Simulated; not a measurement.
Isomers of C3H4O2. Gas-phase values, no solvent. One relaxed conformer stands for each flexible species; it need not be the lowest. Strings in code marks are SMILES.

Quantity: electronic energy of isomers of C3H4O2 relative to `C=CC(=O)O` (C–C–C–O torsion 180°, O–C–O–H torsion 0°), in eV. The restricted reference of `C=CC(=O)O` is unstable towards unrestricted orbitals.

A: `O=C=CCO`
B: `O/C=C1/CO1` (H–O–C–C torsion 0°)
C: `OC#CCO`

Problem. Rank these by electronic energy of isomers of C3H4O2 relative to `C=CC(=O)O` (C–C–C–O torsion 180°, O–C–O–H torsion 0°) (lowest first), as frozen-core MP2/cc-pVTZ // B3LYP-D3(BJ)/def2-TZVP gives it.

Solution. A (1.05 eV), C (2.44 eV), B (2.49 eV)
